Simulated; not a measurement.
Species: sum formula SiNHCl3, charge -1, multiplicity 1. It need not be the lowest isomer of its formula. Whether it binds its extra electron was not tested at this geometry. 
Structure (B3LYP-D3(BJ)/def2-TZVP minimum search):
```xyz
6

Si     0.4767     0.0976     0.0790
Cl    -0.0308    -1.3090    -1.4598
Cl    -0.5393    -0.6887     1.7419
Cl    -0.8077     1.7140    -0.5051
N      2.0215     0.3844     0.4279
H      2.5998     0.7663    -0.3109
```
Charge -1, spin multiplicity 1.

Total electronic energies in hartree. Correlated levels leave the core frozen unless marked. No spin-orbit coupling. No relativistic terms. Basis-set limits of correlation are two-point, X^-3; Hartree-Fock from the larger set.

| level | program | energy (Eh) |
|---|---|---|
| HF/cc-pV(5+d)Z | unnamed code | -1722.79501 |
| PBE-D3(BJ)/def2-TZVPD | unnamed code + dftd3 | -1724.99497 |
| PBE-D4/def2-TZVPD | unnamed code + dftd4 | -1724.99679 |
| HSE06-D4/def2-TZVPD | unnamed code + dftd4 | -1725.09771 |
| CAM-B3LYP/def2-TZVPD | unnamed code | -1725.78448 |
| wB97X-V/def2-TZVPD | unnamed code | -1725.48980 |
| MP2/cc-pVTZ | unnamed code | -1723.66400 |
| SCS-MP2/aug-cc-pV(D+d)Z | unnamed code | -1723.42186 |
| CCSD(T)/CBS(aug-cc-pV(T+d)Z,aug-cc-pV(Q+d)Z) | unnamed code | -1723.9387 |

Totals of different functionals don't rank their quality; only differences between species are comparable.
